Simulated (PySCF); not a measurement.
C3H10Si3, SMILES C[SiH2][SiH2]C#C[SiH3].

Geometry optimised at PBE0-D3(BJ)/def2-SVP. This is a generated structure with no PubChem entry under its InChIKey; it may be hypothetical. Other conformers were not sampled.

The numbers are results of PBE0-D3(BJ)/def2-SVP in PySCF, not measurements.

Frequencies are harmonic and unscaled.

A small imaginary wavenumber (i) marks a very flat motion, where grid noise or a shallow saddle decides the sign.

```json
[
 {"mode": "1", "ν (cm⁻¹)": "17i", "IR (km/mol)": "0.0", "moving atoms (share of kinetic energy)": "H 98 %"},
 {"mode": "2", "ν (cm⁻¹)": "33", "IR (km/mol)": "0.1", "moving atoms (share of kinetic energy)": "C 47 %, Si 28 %, H 25 %"},
 {"mode": "3", "ν (cm⁻¹)": "52", "IR (km/mol)": "0.1", "moving atoms (share of kinetic energy)": "Si 52 %, H 32 %, C 16 %"},
 {"mode": "4", "ν (cm⁻¹)": "114", "IR (km/mol)": "2.3", "moving atoms (share of kinetic energy)": "C 66 %, H 20 %, Si 13 %"},
 {"mode": "5", "ν (cm⁻¹)": "129", "IR (km/mol)": "2.1", "moving atoms (share of kinetic energy)": "C 59 %, H 26 %, Si 15 %"},
 {"mode": "6", "ν (cm⁻¹)": "158", "IR (km/mol)": "0.9", "moving atoms (share of kinetic energy)": "H 80 %, Si 10 %, C 10 %"},
 {"mode": "7", "ν (cm⁻¹)": "188", "IR (km/mol)": "3.1", "moving atoms (share of kinetic energy)": "H 39 %, C 31 %, Si 29 %"},
 {"mode": "8", "ν (cm⁻¹)": "318", "IR (km/mol)": "0.6", "moving atoms (share of kinetic energy)": "C 70 %, H 29 %"},
 {"mode": "9", "ν (cm⁻¹)": "352", "IR (km/mol)": "6.5", "moving atoms (share of kinetic energy)": "C 66 %, H 31 %"},
 {"mode": "10", "ν (cm⁻¹)": "385", "IR (km/mol)": "3.8", "moving atoms (share of kinetic energy)": "Si 65 %, H 27 %, C 8 %"},
 {"mode": "11", "ν (cm⁻¹)": "424", "IR (km/mol)": "16.5", "moving atoms (share of kinetic energy)": "H 47 %, Si 34 %, C 20 %"},
 {"mode": "12", "ν (cm⁻¹)": "447", "IR (km/mol)": "3.1", "moving atoms (share of kinetic energy)": "Si 82 %, H 17 %"},
 {"mode": "13", "ν (cm⁻¹)": "488", "IR (km/mol)": "3.8", "moving atoms (share of kinetic energy)": "H 78 %, Si 18 %"},
 {"mode": "14", "ν (cm⁻¹)": "620", "IR (km/mol)": "9.7", "moving atoms (share of kinetic energy)": "H 88 %"},
 {"mode": "15", "ν (cm⁻¹)": "671", "IR (km/mol)": "5.0", "moving atoms (share of kinetic energy)": "H 81 %, C 14 %"},
 {"mode": "16", "ν (cm⁻¹)": "679", "IR (km/mol)": "46.2", "moving atoms (share of kinetic energy)": "H 75 %, C 15 %, Si 10 %"},
 {"mode": "17", "ν (cm⁻¹)": "680", "IR (km/mol)": "42.0", "moving atoms (share of kinetic energy)": "H 73 %, C 18 %, Si 9 %"},
 {"mode": "18", "ν (cm⁻¹)": "705", "IR (km/mol)": "15.0", "moving atoms (share of kinetic energy)": "H 38 %, C 37 %, Si 25 %"},
 {"mode": "19", "ν (cm⁻¹)": "741", "IR (km/mol)": "64.1", "moving atoms (share of kinetic energy)": "H 77 %, Si 11 %, C 11 %"},
 {"mode": "20", "ν (cm⁻¹)": "773", "IR (km/mol)": "389.1", "moving atoms (share of kinetic energy)": "H 82 %, Si 14 %"},
 {"mode": "21", "ν (cm⁻¹)": "820", "IR (km/mol)": "166.5", "moving atoms (share of kinetic energy)": "C 70 %, Si 24 %"},
 {"mode": "22", "ν (cm⁻¹)": "878", "IR (km/mol)": "129.7", "moving atoms (share of kinetic energy)": "H 75 %, C 13 %, Si 12 %"},
 {"mode": "23", "ν (cm⁻¹)": "885", "IR (km/mol)": "37.4", "moving atoms (share of kinetic energy)": "H 78 %, C 17 %"},
 {"mode": "24", "ν (cm⁻¹)": "916", "IR (km/mol)": "303.6", "moving atoms (share of kinetic energy)": "H 94 %"},
 {"mode": "25", "ν (cm⁻¹)": "927", "IR (km/mol)": "182.2", "moving atoms (share of kinetic energy)": "H 94 %"},
 {"mode": "26", "ν (cm⁻¹)": "937", "IR (km/mol)": "15.2", "moving atoms (share of kinetic energy)": "H 94 %"},
 {"mode": "27", "ν (cm⁻¹)": "939", "IR (km/mol)": "46.3", "moving atoms (share of kinetic energy)": "H 97 %"},
 {"mode": "28", "ν (cm⁻¹)": "940", "IR (km/mol)": "44.6", "moving atoms (share of kinetic energy)": "H 97 %"},
 {"mode": "29", "ν (cm⁻¹)": "1261", "IR (km/mol)": "13.7", "moving atoms (share of kinetic energy)": "H 79 %, C 20 %"},
 {"mode": "30", "ν (cm⁻¹)": "1430", "IR (km/mol)": "6.1", "moving atoms (share of kinetic energy)": "H 96 %"},
 {"mode": "31", "ν (cm⁻¹)": "1432", "IR (km/mol)": "3.4", "moving atoms (share of kinetic energy)": "H 96 %"},
 {"mode": "32", "ν (cm⁻¹)": "2209", "IR (km/mol)": "94.6", "moving atoms (share of kinetic energy)": "H 97 %"},
 {"mode": "33", "ν (cm⁻¹)": "2216", "IR (km/mol)": "17.3", "moving atoms (share of kinetic energy)": "H 96 %"},
 {"mode": "34", "ν (cm⁻¹)": "2221", "IR (km/mol)": "153.9", "moving atoms (share of kinetic energy)": "H 95 %"},
 {"mode": "35", "ν (cm⁻¹)": "2230", "IR (km/mol)": "102.1", "moving atoms (share of kinetic energy)": "H 94 %"},
 {"mode": "36", "ν (cm⁻¹)": "2234", "IR (km/mol)": "49.2", "moving atoms (share of kinetic energy)": "C 79 %, H 20 %"},
 {"mode": "37", "ν (cm⁻¹)": "2245", "IR (km/mol)": "60.9", "moving atoms (share of kinetic energy)": "H 89 %, C 9 %"},
 {"mode": "38", "ν (cm⁻¹)": "2248", "IR (km/mol)": "80.0", "moving atoms (share of kinetic energy)": "H 91 %"},
 {"mode": "39", "ν (cm⁻¹)": "2249", "IR (km/mol)": "91.0", "moving atoms (share of kinetic energy)": "H 96 %"},
 {"mode": "40", "ν (cm⁻¹)": "3061", "IR (km/mol)": "2.3", "moving atoms (share of kinetic energy)": "H 97 %"},
 {"mode": "41", "ν (cm⁻¹)": "3170", "IR (km/mol)": "0.9", "moving atoms (share of kinetic energy)": "H 91 %, C 9 %"},
 {"mode": "42", "ν (cm⁻¹)": "3171", "IR (km/mol)": "0.5", "moving atoms (share of kinetic energy)": "H 91 %, C 9 %"}
]
```
